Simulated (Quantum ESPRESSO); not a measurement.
## Quadrupole interaction in Cs₂RbYI₆

```
Cs2RbYI6
1.0
    0.00000     6.52461     6.52461
    6.52461     0.00000     6.52461
    6.52461     6.52461     0.00000
Cs Rb Y I
2 1 1 6
Cartesian
  9.78691   9.78691   9.78691
  3.26230   3.26230   3.26230
  6.52460   6.52460   6.52460
  0.00000   0.00000   0.00000
  3.02794   6.52461   6.52461
 10.02127   6.52460   6.52460
  6.52460   3.02794   6.52460
  6.52460  10.02127   6.52461
  6.52460   6.52460   3.02794
  6.52460   6.52460  10.02127
```
The geometry is a computed Materials Project entry, not a measured one. It is Cs2RbYI6 in Fm-3m; whether this form has been observed was not checked. Stability against distortions was not tested. The run has no spin polarisation.

Computed: field gradients by the PAW reconstruction of the field gradient on a scalar-relativistic PBE ground state (a modified build of Quantum ESPRESSO, JTH datasets), 20 Ha, k-mesh 3×3×3 through Γ.

```csv
site,site symmetry,Vzz (10²¹ V/m²),η_Q,∣C_Q∣ (MHz)
"Cs (atoms 1, 2)",-43m,0,–,0 (¹³³Cs)
Rb (atom 3),m-3m,0,–,0 (⁸⁵Rb)
Y (atom 4),m-3m,0,–,–
"I (atoms 5, 6, 7, 8, 9, 10)",4mm,14.09,0.00,237 (¹²⁷I)
```

Quadrupole moments taken as inputs (sizes, barn, from the tables of PySCF and pymatgen): ¹³³Cs 0.00343, ⁸⁵Rb 0.276, ¹²⁷I 0.696.

Convention: |Vzz| is the largest principal value, η_Q = (Vxx − Vyy)/Vzz, |C_Q| = |eQVzz/h|. Cores are frozen. I had no test against all-electron runs. Spin–orbit coupling is left out, a limit on I.
